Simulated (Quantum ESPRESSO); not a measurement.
Quadrupole interaction in Cs2KSbF6 (changed cell)

```xyz
10
Lattice="0.0000 4.8697 4.7250 4.8697 0.0000 4.7250 4.8697 4.8697 0.0000" Properties=species:S:1:pos:R:3 pbc="T T T"
K      4.8697     4.8697     4.7250
Cs     7.3045     7.3045     7.0875
Cs     2.4348     2.4348     2.3625
Sb     0.0000     0.0000     0.0000
F      2.2279     4.8697     4.7250
F      7.5115     4.8697     4.7250
F      4.8697     2.2279     4.7250
F      4.8697     7.5115     4.7250
F      4.8697     4.8697     2.1956
F      4.8697     4.8697     7.2545
```
The cell was made here from a computed Materials Project entry: strained by -2 % along the cube axis and by +1 % across it, atoms relaxed (PBE without dispersion, pw.x of a modified build of Quantum ESPRESSO, symmetry kept). The parent is Cs2KSbF6 in Fm-3m; whether this form has been observed was not checked. Stability against distortions was not tested.

Computed: field gradients by the PAW reconstruction of the field gradient on a scalar-relativistic PBE ground state (Quantum ESPRESSO, JTH datasets), 22.5 Ha, k-mesh 4×4×4 through Γ.

```
site                   site symmetry  Vzz (a.u.)   η_Q          ∣C_Q∣ (MHz)
---------------------  -------------  ----------  ----  -------------------
K (atom 1)                     4/mmm      -0.124  0.00           1.70 (³⁹K)
Cs (atoms 2, 3)                 -4m2  under 0.02     –  under 0.016 (¹³³Cs)
Sb (atom 4)                    4/mmm      -0.167  0.00         21.4 (¹²¹Sb)
F1 (atoms 5, 6, 7, 8)            m2m       0.517  0.05                    –
F2 (atoms 9, 10)                 4mm       0.483  0.00                    –
```

Quadrupole moments taken as inputs (sizes, barn, from the tables of PySCF and pymatgen): ³⁹K 0.0585, ¹³³Cs 0.00343, ¹²¹Sb 0.543.

Principal values are ordered |Vxx| ≤ |Vyy| ≤ |Vzz|, η = (Vxx − Vyy)/Vzz, and C_Q = eQVzz/h is given by its size. Cores are frozen. Against all-electron runs on small test molecules, this scheme's |Vzz| missed by +10 % on K, −6 to +4 % (−29 % in KF) on F. Sb had no test against all-electron runs. Spin–orbit coupling is left out, a limit on Sb. The structure is static (0 K, no zero-point motion).
